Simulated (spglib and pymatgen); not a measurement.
Simulated powder pattern, Cu Kα, λ = 1.54184 Å (kinematic, ideal powder, no thermal factors, no anomalous dispersion; the 14 strongest lines at most, above 1 %, up to 2θ = 90°):

| 2θ (°) | I/Imax (%) |
|---|---|
| 35.08 | 9.7 |
| 37.29 | 16 |
| 39.89 | 100 |
| 52.13 | 25 |
| 57.32 | 1.8 |
| 62.92 | 19 |
| 69.00 | 14 |
| 74.12 | 1.1 |
| 75.48 | 11 |
| 77.15 | 11 |
| 79.50 | 2.3 |
| 86.04 | 4.7 |
| 89.97 | 2.6 |

Pick the candidate that matches the pattern.
A. Ti2O, P-3m1 (No. 164), a = b = 2.9541 Å, c = 4.8223 Å, α = β = 90.00°, γ = 120.00°
B. TiO2, I4₁/amd, origin choice 1 (No. 141), a = b = 3.7825 Å, c = 9.6150 Å, α = β = γ = 90.00°
C. TiO2, P4₂/mnm (No. 136), a = b = 4.5998 Å, c = 2.9592 Å, α = β = γ = 90.00°
D. TiS2, C2/m (No. 12), a = 5.9357 Å, b = 3.4270 Å, c = 11.2459 Å, α = γ = 90.00°, β = 95.54°

A, Ti2O, P-3m1 (No. 164), a = b = 2.9541 Å, c = 4.8223 Å, α = β = 90.00°, γ = 120.00°

Other candidates: TiS2, DFT-relaxed, Materials Project mp-1062030; TiO2, DFT-relaxed, Materials Project mp-390; TiO2, DFT-relaxed, Materials Project mp-2657.

The structure is the DFT-relaxed one (GGA, GGA+U or r2SCAN) of Materials Project entry mp-1215. By spglib and pymatgen, symprec 0.01 Å.
